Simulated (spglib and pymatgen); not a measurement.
Simulated powder pattern, Co Kα, λ = 1.79026 Å (kinematic, ideal powder, no thermal factors, no anomalous dispersion; the 14 strongest lines at most, above 1 %, up to 2θ = 90°):

| 2θ (°) | I/Imax (%) |
|---|---|
| 18.61 | 28 |
| 27.21 | 67 |
| 32.53 | 30 |
| 37.74 | 24 |
| 39.96 | 27 |
| 42.91 | 100 |
| 52.44 | 17 |
| 54.87 | 24 |
| 56.13 | 15 |
| 68.14 | 17 |
| 74.61 | 20 |
| 74.84 | 9.9 |
| 82.02 | 21 |
| 83.99 | 15 |

Task: Which structure gives this pattern?
(A) TlBr, Cmcm (No. 63), a = 4.4195 Å, b = 12.4445 Å, c = 4.9718 Å, α = β = γ = 90.00°
(B) TlF, P4/nmm, origin choice 1 (No. 129), a = b = 3.6889 Å, c = 6.2236 Å, α = β = γ = 90.00°
(C) Sc3Tl, P6₃/mmc (No. 194), a = b = 6.3911 Å, c = 5.2393 Å, α = β = 90.00°, γ = 120.00°
(D) TlCl, Fm-3m (No. 225), a = b = c = 6.4391 Å, α = β = γ = 90.00°

Result: C, Sc3Tl, P6₃/mmc (No. 194), a = b = 6.3911 Å, c = 5.2393 Å, α = β = 90.00°, γ = 120.00°

Other candidates: TlF, DFT-relaxed, Materials Project mp-557835; TlCl, DFT-relaxed, Materials Project mp-569639; TlBr, DFT-relaxed, Materials Project mp-568949.

Structure: Materials Project mp-1186974, relaxed with DFT. By spglib and pymatgen, symprec 0.01 Å.
